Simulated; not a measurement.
**Starting-point dependence of the GW gap of KSrYWO6 (F-43m)**

How much of the starting functional survives in the G0W0 gap of KSrYWO6 (F-43m)?

Calculated with an electronic-structure code; G0W0 on several functionals, plane waves, PAW.

This is a report of a sequence of runs, with most program output left out.

In doubt: masses and optical values from hybrid runs of this build are listed as unsure, which bears on the screening that GW takes from such a start.

## Step 1: The structure

Symmetry: F-43m, No. 216, cubic system. The conventional cell has a = 8.387 Å, b = 8.387 Å, c = 8.387 Å, α = 90.00°, β = 90.00°, γ = 90.00°. Nearest to K lie 12 O at 2.97 Å. Sr has 12 O at 2.97 Å nearest. Nearest to Y lie 6 O at 2.24 Å. Nearest to W lie 6 O at 1.95 Å. O has 1 W at 1.95 Å and 1 Y at 2.24 Å and 2 K at 2.97 Å and 2 Sr at 2.97 Å nearest. Farther neighbours and most contacts between anions are not listed.

As a file:

```cif
data_structure
_symmetry_space_group_name_H-M 'F-43m'
_symmetry_Int_Tables_number 216
_cell_length_a 8.3870
_cell_length_b 8.3870
_cell_length_c 8.3870
_cell_angle_alpha 90.000
_cell_angle_beta 90.000
_cell_angle_gamma 90.000
_cell_volume 589.95
loop_
_atom_site_label
_atom_site_type_symbol
_atom_site_symmetry_multiplicity
_atom_site_Wyckoff_symbol
_atom_site_fract_x
_atom_site_fract_y
_atom_site_fract_z
_atom_site_occupancy
K1 K 4 d 0.25000 0.25000 0.75000 1
Sr1 Sr 4 c 0.25000 0.25000 0.25000 1
Y1 Y 4 b 0.50000 0.00000 0.00000 1
W1 W 4 a 0.00000 0.00000 0.00000 1
O1 O 24 f 0.23276 0.00000 0.00000 1
```

The cell and positions are those that the Materials Project relaxed with its own functionals (PBE, PBE+U or r2SCAN), kept fixed. Spin-orbit coupling is left out unless a step names it.

## Step 2: G0W0 on PBE

Now the one-shot GW correction: screening in the RPA, then the self-energy of the levels asked for. This step takes PAW set soft_1 files.

This step: G0W0 on PBE, plane waves, PAW; PAW set soft_1.

input.yaml reads:

```yaml
crystal:
  lattice:
    - [0.0, 4.19349146, 4.19349146]
    - [4.19349146, 0.0, 4.19349146]
    - [4.19349146, 4.19349146, 0.0]
  atoms:
    - { symbol: K, position: [0.25, 0.25, 0.25] }
    - { symbol: Sr, position: [0.75, 0.75, 0.75] }
    - { symbol: "Y", position: [0.5, 0.5, 0.5] }
    - { symbol: W, position: [0.0, 0.0, 0.0] }
    - { symbol: O, position: [0.76724227, 0.23275773, 0.23275773] }
    - { symbol: O, position: [0.23275773, 0.76724227, 0.76724227] }
    - { symbol: O, position: [0.76724227, 0.76724227, 0.23275773] }
    - { symbol: O, position: [0.23275773, 0.23275773, 0.76724227] }
    - { symbol: O, position: [0.23275773, 0.76724227, 0.23275773] }
    - { symbol: O, position: [0.76724227, 0.23275773, 0.76724227] }
kpoints:
  mp_grid: { grid: [4, 4, 4] }
hamiltonian:
  xc: pbe
  pseudopotentials: { kind: paw, paw: { folder: soft_1 } }
scf:
  occupations: { method: fixed }
gw:
  n_empty_bands: 808
  ecut_chi: 180.0
  qp_bands: [v3, c3]
  qp_kpoints: band_edges
  screening: { model: contour_deformation }
```

Run with:

```console
$ dft run input.yaml --threads 2 --pin off --max-ram 92160MiB --backend cuda --events-out ev --progress --plain --runs-dir out --devices 1 --max-vram 13GiB
```

Wall time 58 s (1 × NVIDIA H100 80GB HBM3 (shared by 6 runs) with 2 threads of AMD EPYC 7R13 (Zen 3), shared host); peak memory 2.6 GiB; 84 s of CPU time.

This step gave:

```
bands summed                                 : 848
RPA ε∞ on this mesh (eigenvalues)            : 4.365, 4.365, 4.365
plane waves in the screening matrix          : 869
q-points in the mesh                         : 64
G0W0 gap on the mesh                         : 3.796 eV
k of the valence top                         : 0, 0, 0
k of the conduction bottom                   : 0, -0.5, -0.5
starting gap on the mesh                     : 2.462 eV
Z at the valence top                         : 0.7207
Z at the conduction bottom                   : 0.7870
least direct G0W0 gap on the computed points : 3.836 eV
```

The gap on the mesh goes from 2.46 eV to 3.80 eV, a correction of +1.33 eV. Between the two edge states, bare exchange in place of the xc potential would open the gap by 10.21 eV, and correlation takes back 8.87 eV.

## Step 3: G0W0 on HSE06

The same correction from a different start measures what one shot leaves open.

This step: G0W0 on HSE06, plane waves, PAW; PAW set soft_1.

input.yaml: that of step 2 with these lines changed.

```diff
@@ -19,3 +19,3 @@
 hamiltonian:
-  xc: pbe
+  xc: hse06
   pseudopotentials: { kind: paw, paw: { folder: soft_1 } }
```

Wall time 1.8 min (1 × NVIDIA H100 80GB HBM3 (shared by 6 runs) with 2 threads); peak memory 2.8 GiB.

Numbers from this step:

- bands summed: 848
- RPA ε∞ on this mesh (eigenvalues): 3.477, 3.477, 3.477
- plane waves in the screening matrix: 869
- q-points in the mesh: 64
- G0W0 gap on the mesh: 4.336 eV
- k of the valence top: 0, 0, 0
- k of the conduction bottom: 0, -0.5, -0.5
- starting gap on the mesh: 3.791 eV
- Z at the valence top: 0.7630
- Z at the conduction bottom: 0.8196
- least direct G0W0 gap on the computed points: 4.382 eV

Against the run with 4×4×4 mesh, 808 empty bands, screening to 180 eV, PAW set soft_1 files on PBE, the gap moves by +0.54 eV, while the start moved by +1.33 eV.

## Step 4: G0W0 on PBE0

This step: G0W0 on PBE0, plane waves, PAW; PAW set soft_1.

input.yaml: that of step 3 with these lines changed.

```diff
@@ -19,3 +19,3 @@
 hamiltonian:
-  xc: hse06
+  xc: pbe0
   pseudopotentials: { kind: paw, paw: { folder: soft_1 } }
```

Run time: 2.7 min. Hardware: 1 × NVIDIA H100 80GB HBM3 (shared by 6 runs) with 2 threads; peak memory 2.8 GiB; 3.7 min of CPU time.

This step gave:

| Item | Value |
| --- | --- |
| bands summed | 848 |
| RPA ε∞ on this mesh (eigenvalues) | 3.289, 3.289, 3.289 |
| plane waves in the screening matrix | 869 |
| G0W0 gap on the mesh | 4.565 eV |
| k of the valence top | 0, 0, 0 |
| k of the conduction bottom | 0, -0.5, -0.5 |
| starting gap on the mesh | 4.544 eV |
| least direct G0W0 gap on the computed points | 4.611 eV |

Against the run with 4×4×4 mesh, 808 empty bands, screening to 180 eV, PAW set soft_1 files on HSE06, the gap moves by +0.23 eV, while the start moved by +0.75 eV.

## Step 5: The starts together

All on the 4×4×4 mesh with 808 empty bands and screening to 180 eV. Times are wall times on 1 × NVIDIA H100 80GB HBM3 (shared by 6 runs) with 2 threads of AMD EPYC 7R13 (Zen 3), shared host, good to a factor of about two.

```csv
start,starting gap (eV),shift (eV),G0W0 gap (eV),RPA ε∞ (harmonic mean),"Z (valence, conduction)",time
PBE,2.46,+1.33,3.80,4.37,"0.72, 0.79",58 s
HSE06,3.79,+0.54,4.34,3.48,"0.76, 0.82",1.8 min
PBE0,4.54,+0.02,4.56,3.29,"0.78, 0.83",2.7 min
```

The parts of the quasiparticle energy at the two band edges (eV; QP = start + Σx + Σc − Vxc):

```csv
run,edge,start,Σx,Σc,Vxc,Z,QP
PBE,valence top,7.79,-25.74,4.44,-20.64,0.72,7.13
PBE,conduction bottom,10.25,-13.39,-4.43,-18.49,0.79,10.92
HSE06,valence top,6.73,-25.77,3.98,-21.74,0.76,6.68
HSE06,conduction bottom,10.52,-13.07,-4.28,-17.84,0.82,11.01
PBE0,valence top,6.33,-25.77,3.83,-22.14,0.78,6.53
PBE0,conduction bottom,10.88,-13.03,-4.18,-17.43,0.83,11.10
```

For a hybrid start, Vxc holds its share of exact exchange.

## Step 6: Results

```json
{
  "G0W0@PBE": "3.80 eV (start 2.46 eV)",
  "G0W0@HSE06": "4.34 eV (start 3.79 eV)",
  "G0W0@PBE0": "4.56 eV (start 4.54 eV)",
  "known limits": "not at the basis limit; no spin-orbit coupling"
}
```

What this shows: The starting gaps span 2.08 eV and the G0W0 gaps 0.77 eV. Between PBE and PBE0, 0.77 eV of the 2.08 eV survives, 37 %. PBE0 screens less than PBE (ε∞ 3.29 against 4.37). Of the 0.77 eV by which its G0W0 gap is higher, the correlation part gives +0.87 eV, and exchange with the one-particle terms, which follow the orbitals, −0.10 eV. The smallest correction, +0.02 eV, is on PBE0, the start nearest to reproducing itself. Bands and cutoff are finite, so the gap is not at the basis limit. The miss can reach some tenths of an eV and take either sign; the mesh is an error of its own. The many-body steps are scalar-relativistic: spin-orbit coupling is not in them.

[Paths, hosts, dates, memory and timing lines, banners, echoed tables and standing remarks are left out of the program output.]

[Logs are printed without paths, hosts, clocks, repeated set-up lines and the standing remarks that a program may print on its own settings, such as how far it seeks lower states.]

[Runs of the session that timed out or met a known fault of the program may be left out.]

[Cells called generated may have been cut or substituted from an entry of the Crystallography Open Database or the Materials Project.]

[Hosts, paths, dates, database ids (printed as entryN), source tags and the programs' standing remarks are cut or masked in the printed files.]
